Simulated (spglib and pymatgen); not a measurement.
Space group Pnma (No. 62); a = 6.697 Å, b = 4.103 Å, c = 6.959 Å, α = β = γ = 90.00°

```json
[
 {"atom": "Lu", "site": "4c", "symmetry": ".m.", "x": "0.0136", "y": "0.7500", "z": "0.3073"},
 {"atom": "Co", "site": "4c", "symmetry": ".m.", "x": "0.1476", "y": "0.2500", "z": "0.0595"},
 {"atom": "Si", "site": "4c", "symmetry": ".m.", "x": "0.3006", "y": "0.2500", "z": "0.3921"}
]
```

**Question.** List the strongest reflections for Cu Kα radiation (λ = 1.54184 Å).

**Answer.** Simulated powder pattern, Cu Kα, λ = 1.54184 Å (kinematic, ideal powder, no thermal factors, no anomalous dispersion; the 30 strongest lines at most, above 1 %, up to 2θ = 90°):

```
2θ (°)  d (Å)  I/Imax (%)          hkl
------  -----  ----------  -----------
25.20   3.535          59        (011)
25.60   3.479          12        (002)
26.62   3.348          30        (200)
28.56   3.126         5.4        (111)
36.42   2.467          70        (112)
36.98   2.431         100        (211)
37.27   2.413          32        (202)
41.19   2.192          31        (103)
42.53   2.125          17        (301)
43.52   2.080         7.3        (212)
44.14   2.052          32        (020)
44.89   2.019          23        (013)
52.30   1.749          10        (220)
57.28   1.608         8.1        (303)
59.11   1.563          17        (222)
59.33   1.558          14        (114)
61.27   1.513          20        (411)
61.46   1.509         8.8        (402)
61.95   1.498          19        (123)
62.97   1.476          11        (321)
68.91   1.363         8.9        (105)
72.66   1.301          23        (314)
75.04   1.266         7.5        (323)
76.12   1.251         8.1        (132)
76.46   1.246          12        (231)
78.74   1.215         8.6        (422)
80.30   1.196         5.6        (512)
85.56   1.135          10        (125)
87.38   1.116         5.0  (600)+(513)
88.90   1.101         7.2        (116)
```

Structure: Materials Project mp-1102787, relaxed with DFT. By spglib and pymatgen, symprec 0.01 Å.
